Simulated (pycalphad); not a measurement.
An equivalent pycalphad script:

```python
from pycalphad import Database, equilibrium, calculate, variables as v
import numpy as np
db = Database('COST507.tdb')
comps = ['SN', 'ZN', 'VA']
phases = ['BCT_A5', 'HCP_ZN', 'LIQUID']
eq = equilibrium(db, comps, phases, {v.X('ZN'): 0.0735, v.T: np.arange(900, 299, -10), v.P: 101325, v.N: 1}, output=['HM', 'SM'])
```

Computed with pycalphad from the COST 507 light-alloy database (1999), at 1 atm. The data set is of 1999 and partly superseded. Amounts are mole fractions of atoms.

Results at three of the temperatures:

```
T = 630.00 K, P = 101325 Pa, N = 1 mol of atoms
G = -38306 J/mol, H = 17258 J/mol, S = 88.20 J/(mol K)  (SER reference)
chemical potentials (J/mol): Sn -38327, Zn -38037
phase             fraction      x(Sn)      x(Zn)
LIQUID              1.0000     0.9265     0.0735
```

```
T = 510.00 K, P = 101325 Pa, N = 1 mol of atoms
G = -28069 J/mol, H = 13849 J/mol, S = 82.19 J/(mol K)  (SER reference)
chemical potentials (J/mol): Sn -28210, Zn -26289
phase             fraction      x(Sn)      x(Zn)
LIQUID              1.0000     0.9265     0.0735
```

```
T = 480.00 K, P = 101325 Pa, N = 1 mol of atoms
G = -25641 J/mol, H = 11144 J/mol, S = 76.64 J/(mol K)  (SER reference)
chemical potentials (J/mol): Sn -25890, Zn -22496
phase             fraction      x(Sn)      x(Zn)
LIQUID              0.7404     0.9023     0.0977
BCT_A5              0.2596     0.9956     0.0044
```

Changes of the phase set, refined by bisection:

```
T (°C)     phases above     phases below
------  ---------------  ---------------
212.6            LIQUID  BCT_A5 + LIQUID
198.5   BCT_A5 + LIQUID  BCT_A5 + HCP_ZN
```

HCP_ZN is hcp (Zn); BCT_A5 is bct (Sn).
